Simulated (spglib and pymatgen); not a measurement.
Space group Cmmm (No. 65); a = 3.9059 Å, b = 27.6314 Å, c = 3.9286 Å, α = β = γ = 90.00°

```csv
atom,site,symmetry,x,y,z
Ba,4j,m2m,0.5000,0.1357,0.5000
Sm,2c,mmm,0.0000,0.5000,0.5000
Cu,4i,m2m,0.0000,0.0621,0.0000
Cu,4i,m2m,0.0000,0.2125,0.0000
O,4i,m2m,0.0000,0.1457,0.0000
O,4i,m2m,0.0000,0.4462,0.0000
O,4i,m2m,0.0000,0.2809,0.0000
O,4j,m2m,0.5000,0.4460,0.5000
```

Problem. What layers does a cut along (110) meet, and what is the surface unit cell?

Solution. Surface mesh 3.929 Å × 13.953 Å, angle 90.0°, area 54.82 Å². The stacking repeats (up to a lateral shift) every 3.867 Å. Layers (atoms within 0.1 Å grouped), per mesh:

```json
[
 {"layer": "1", "height (Å)": "0.02", "atoms": "O Cu", "gap to next (Å)": "0.34"},
 {"layer": "2", "height (Å)": "0.35", "atoms": "O", "gap to next (Å)": "0.26"},
 {"layer": "3", "height (Å)": "0.61", "atoms": "Cu", "gap to next (Å)": "0.26"},
 {"layer": "4", "height (Å)": "0.88", "atoms": "O", "gap to next (Å)": "0.32"},
 {"layer": "5", "height (Å)": "1.20", "atoms": "Ba", "gap to next (Å)": "0.32"},
 {"layer": "6", "height (Å)": "1.52", "atoms": "O", "gap to next (Å)": "0.21"},
 {"layer": "7", "height (Å)": "1.72", "atoms": "Sm", "gap to next (Å)": "0.21"},
 {"layer": "8", "height (Å)": "1.93", "atoms": "O", "gap to next (Å)": "0.32"},
 {"layer": "9", "height (Å)": "2.25", "atoms": "Ba", "gap to next (Å)": "0.32"},
 {"layer": "10", "height (Å)": "2.57", "atoms": "O", "gap to next (Å)": "0.26"},
 {"layer": "11", "height (Å)": "2.84", "atoms": "Cu", "gap to next (Å)": "0.26"},
 {"layer": "12", "height (Å)": "3.09", "atoms": "O", "gap to next (Å)": "0.34"},
 {"layer": "13", "height (Å)": "3.43", "atoms": "Cu O", "gap to next (Å)": "0.45"}
]
```

The structure is the DFT-relaxed one (GGA, GGA+U or r2SCAN) of Materials Project entry mp-1214577. (spglib and pymatgen; tolerance 0.01 Å.)
